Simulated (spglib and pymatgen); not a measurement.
```cif
data_C2B4Ho2Rh4
_chemical_formula_sum 'Ho2 B4 Rh4 C2'
_space_group_name_H-M_alt 'I4/mmm'
_space_group_IT_number 139
_space_group_name_Hall '-I 4 2'
_cell_length_a 3.80619
_cell_length_b 3.80619
_cell_length_c 10.27950
_cell_angle_alpha 90.000
_cell_angle_beta 90.000
_cell_angle_gamma 90.000
loop_
_atom_site_label
_atom_site_type_symbol
_atom_site_symmetry_multiplicity
_atom_site_Wyckoff_symbol
_atom_site_fract_x
_atom_site_fract_y
_atom_site_fract_z
_atom_site_occupancy
Ho1 Ho 2 a 0.00000 0.00000 0.00000 1
B1 B 4 e 0.00000 0.00000 0.35479 1
Rh1 Rh 4 d 0.00000 0.50000 0.25000 1
C1 C 2 b 0.00000 0.00000 0.50000 1
```

Q: Compute the powder pattern for Cu Kα radiation (λ = 1.54184 Å).

A: Simulated powder pattern, Cu Kα, λ = 1.54184 Å (kinematic, ideal powder, no thermal factors, no anomalous dispersion; the 30 strongest lines at most, above 1 %, up to 2θ = 90°):

```json
[
 {"2θ (°)": "17.25", "d (Å)": "5.140", "I/Imax (%)": "2.6", "hkl": "(002)"},
 {"2θ (°)": "24.95", "d (Å)": "3.569", "I/Imax (%)": "39", "hkl": "(101)"},
 {"2θ (°)": "34.91", "d (Å)": "2.570", "I/Imax (%)": "29", "hkl": "(004)"},
 {"2θ (°)": "35.24", "d (Å)": "2.547", "I/Imax (%)": "23", "hkl": "(103)"},
 {"2θ (°)": "37.73", "d (Å)": "2.384", "I/Imax (%)": "100", "hkl": "(112)"},
 {"2θ (°)": "47.79", "d (Å)": "1.903", "I/Imax (%)": "27", "hkl": "(200)"},
 {"2θ (°)": "50.45", "d (Å)": "1.809", "I/Imax (%)": "7.5", "hkl": "(105)"},
 {"2θ (°)": "54.65", "d (Å)": "1.679", "I/Imax (%)": "10", "hkl": "(211)"},
 {"2θ (°)": "60.54", "d (Å)": "1.529", "I/Imax (%)": "23", "hkl": "(204)"},
 {"2θ (°)": "60.76", "d (Å)": "1.524", "I/Imax (%)": "9.7", "hkl": "(213)"},
 {"2θ (°)": "64.47", "d (Å)": "1.445", "I/Imax (%)": "21", "hkl": "(116)"},
 {"2θ (°)": "68.48", "d (Å)": "1.370", "I/Imax (%)": "2.5", "hkl": "(107)"},
 {"2θ (°)": "69.90", "d (Å)": "1.346", "I/Imax (%)": "8.5", "hkl": "(220)"},
 {"2θ (°)": "72.03", "d (Å)": "1.311", "I/Imax (%)": "5.2", "hkl": "(215)"},
 {"2θ (°)": "73.74", "d (Å)": "1.285", "I/Imax (%)": "3.5", "hkl": "(008)"},
 {"2θ (°)": "75.50", "d (Å)": "1.259", "I/Imax (%)": "2.0", "hkl": "(301)"},
 {"2θ (°)": "80.58", "d (Å)": "1.192", "I/Imax (%)": "10", "hkl": "(224)"},
 {"2θ (°)": "80.77", "d (Å)": "1.190", "I/Imax (%)": "2.2", "hkl": "(303)"},
 {"2θ (°)": "82.27", "d (Å)": "1.172", "I/Imax (%)": "20", "hkl": "(312)"},
 {"2θ (°)": "87.79", "d (Å)": "1.112", "I/Imax (%)": "2.7", "hkl": "(217)"},
 {"2θ (°)": "89.61", "d (Å)": "1.094", "I/Imax (%)": "1.6", "hkl": "(109)"}
]
```

The structure is the DFT-relaxed one (GGA, GGA+U or r2SCAN) of Materials Project entry mp-567969. Worked out with spglib and pymatgen to 0.01 Å.
